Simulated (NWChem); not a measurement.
|  | SMILES | formula | geometry optimised at |
|---|---|---|---|
| A | Cl[Se]I | SeICl | PBE0/def2-SVP |
| B | [Sr]([Br])[Cl] | SrBrCl | PBE0/def2-SVP |
| C | C([TeH])(C)C | C3H8Te | PBE0/def2-SVP |
| D | [CH3][In]([SH])[SH] | CH5InS2 | PBE0/def2-SVP |

Rank by dipole moment, lowest first, as NWChem gives it at BHandHLYP/def2-SVP; def2 core potentials past Kr. Flexible species stand in one conformer each, which need not be the lowest.

A (1.06 D), C (1.46 D), D (2.50 D), B (3.70 D)
